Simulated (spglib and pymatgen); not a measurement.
Ba2TlH7O7: monoclinic, a = 12.0482 Å, b = 6.6186 Å, c = 10.6597 Å, α = 90.00°, β = 98.69°, γ = 90.00°.

Compute d for (213) and (331) and their interplanar angle.

d(213) = 2.612 Å, d(331) = 1.873 Å, angle between normals 42.4°; both lie in the zone [-8 7 3].

Give the spacings of the planes (3 -2 1) and (012) and the angle between them.

d(3 -2 1) = 2.418 Å, d(012) = 4.122 Å, angle between normals 101.7°; both lie in the zone [-5 -6 3].

Give the spacings of the planes (0 1 -1) and (1 0 -1) and the angle between them.

d(0 1 -1) = 5.605 Å, d(1 0 -1) = 8.560 Å, angle between normals 68.0°; both lie in the zone [-1 -1 -1].

Structure: Materials Project mp-757586, relaxed with DFT. Analysis: spglib and pymatgen, 0.01 Å.
